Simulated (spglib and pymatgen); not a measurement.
Simulated powder pattern, Fe Kα, λ = 1.93735 Å (kinematic, ideal powder, no thermal factors, no anomalous dispersion; the 14 strongest lines at most, above 1 %, up to 2θ = 90°):

```tsv
2θ (°)	I/Imax (%)
12.14	13
39.15	2.8
44.89	100
50.03	18
53.37	2.4
53.43	31
55.01	1.7
76.22	23
78.95	11
```

### Question
To which candidate does the pattern belong?
A. Hf2Ge, I4/mcm (No. 140), a = b = 6.5805 Å, c = 5.2930 Å, α = β = γ = 90.00°
B. CdS, F-43m (No. 216), a = b = c = 5.8859 Å, α = β = γ = 90.00°
C. HfCd, P4/nmm, origin choice 1 (No. 129), a = b = 3.0473 Å, c = 9.1625 Å, α = β = γ = 90.00°
D. CdO, Fm-3m (No. 225), a = b = c = 4.7220 Å, α = β = γ = 90.00°

### Answer
C, HfCd, P4/nmm, origin choice 1 (No. 129), a = b = 3.0473 Å, c = 9.1625 Å, α = β = γ = 90.00°

Other candidates: Hf2Ge, DFT-relaxed, Materials Project mp-9939; CdO, DFT-relaxed, Materials Project mp-1132; CdS, DFT-relaxed, Materials Project mp-2469.

The structure is the DFT-relaxed one (GGA, GGA+U or r2SCAN) of Materials Project entry mp-1007758. Worked out with spglib and pymatgen to 0.01 Å.
